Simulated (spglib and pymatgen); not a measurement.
## MgH12(ClO3)2: one structure

```
CELL_PARAMETERS angstrom
      4.96795    -3.57052     0.00000
      4.96795     3.57052     0.00000
     -0.41553     0.00000     6.09565
ATOMIC_POSITIONS crystal
  Mg 0.00000 0.00000 0.00000
  H  0.23870 0.23870 0.26110
  H  0.76130 0.76130 0.73890
  H  0.27140 0.27140 0.00670
  H  0.72860 0.72860 0.99330
  H  0.32360 0.72080 0.27970
  H  0.67640 0.27920 0.72030
  H  0.27920 0.67640 0.72030
  H  0.72080 0.32360 0.27970
  H  0.08050 0.68410 0.31730
  H  0.91950 0.31590 0.68270
  H  0.31590 0.91950 0.68270
  H  0.68410 0.08050 0.31730
  Cl 0.31760 0.31760 0.61240
  Cl 0.68240 0.68240 0.38760
  O  0.19950 0.19950 0.10920
  O  0.80050 0.80050 0.89080
  O  0.16400 0.75100 0.22130
  O  0.83600 0.24900 0.77870
  O  0.24900 0.83600 0.77870
  O  0.75100 0.16400 0.22130
```

**Question.** Convert this structure to an XYZ file.

**Answer.** 
```xyz
21
Lattice="4.9680 -3.5705 0.0000 4.9680 3.5705 0.0000 -0.4155 0.0000 6.0957" Properties=species:S:1:pos:R:3 pbc="T T T"
Mg     0.0000     0.0000     0.0000
H      2.2632     0.0000     1.5916
H      7.2572     0.0000     4.5041
H      2.6938     0.0000     0.0408
H      6.8266     0.0000     6.0548
H      5.0723     1.4182     1.7050
H      4.4481    -1.4182     4.3907
H      4.4481     1.4182     4.3907
H      5.0723    -1.4182     1.7050
H      3.6667     2.1552     1.9342
H      5.8537    -2.1552     4.1615
H      5.8537     2.1552     4.1615
H      3.6667    -2.1552     1.9342
Cl     2.9012     0.0000     3.7330
Cl     6.6192     0.0000     2.3627
O      1.9368     0.0000     0.6656
O      7.5835     0.0000     5.4300
O      4.4537     2.0959     1.3490
O      5.0667    -2.0959     4.7467
O      5.0667     2.0959     4.7467
O      4.4537    -2.0959     1.3490
```

Structure: Materials Project mp-696845, relaxed with DFT. Analysis: spglib and pymatgen, 0.01 Å.
